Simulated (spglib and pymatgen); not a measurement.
Space group P2₁/c (No. 14); a = 5.903 Å, b = 13.507 Å, c = 5.587 Å, α = γ = 90.00°, β = 106.09°

```
atom  site  symmetry       x       y       z
----  ----  --------  ------  ------  ------
Na      4e         1  0.5815  0.1147  0.2621
Mn      2a        -1  0.0000  0.0000  0.0000
H       4e         1  0.9090  0.1997  0.0054
H       4e         1  0.6810  0.3480  0.3181
S       4e         1  0.2285  0.3844  0.0730
O       4e         1  0.0052  0.3291  0.0177
O       4e         1  0.2641  0.4446  0.3084
O       4e         1  0.2304  0.0450  0.3637
O       4e         1  0.4356  0.3175  0.1019
O       4e         1  0.1906  0.8605  0.0246
```

### Question
How many optical modes are there at Γ, of which symmetry, and which show in IR and Raman spectra?

### Answer
Point group 2/m, 38 atoms in the primitive cell, 114 modes. Γ = 27Ag + 27Bg + 30Au + 30Bu. Acoustic: Au + 2Bu. IR active: 29Au + 28Bu. Raman active: 27Ag + 27Bg. Silent: none. (Labels as in phonopy's character tables, standard setting.)

Coordinates from mp-1196197 of the Materials Project (computed, not measured). By spglib and pymatgen, symprec 0.01 Å.
